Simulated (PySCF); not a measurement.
Gas-phase reaction: CH3CCl3 → C2H3Cl + 2 Cl

Computed with PySCF and rigid-rotor harmonic-oscillator thermochemistry at 1 bar. † marks an energy on the PBE0/def2-TZVP geometry and frequencies. CCSD(T) freezes the core. Open shells (unrestricted): Cl (multiplicity 2); the rest are closed-shell singlets. Spin-orbit splitting is ignored; it lowers the true energy and changes the entropy of Cl. B3LYP is the form with VWN-RPA correlation. CCSD(T) isn't extrapolated to the basis-set limit.

```json
[
 {"level": "B3LYP/def2-TZVP†", "ΔH°(298 K), kJ": "…"},
 {"level": "BLYP/def2-TZVP†", "ΔH°(298 K), kJ": "353"},
 {"level": "CCSD(T)/def2-TZVPP†", "ΔH°(298 K), kJ": "…"},
 {"level": "PBE0/def2-SVP†", "ΔH°(298 K), kJ": "416"},
 {"level": "LDA/def2-TZVP†", "ΔH°(298 K), kJ": "554"}
]
```

Q: What belongs in the gaps?

A: 
- B3LYP/def2-TZVP†, ΔH°(298 K), kJ: 361
- CCSD(T)/def2-TZVPP†, ΔH°(298 K), kJ: 389
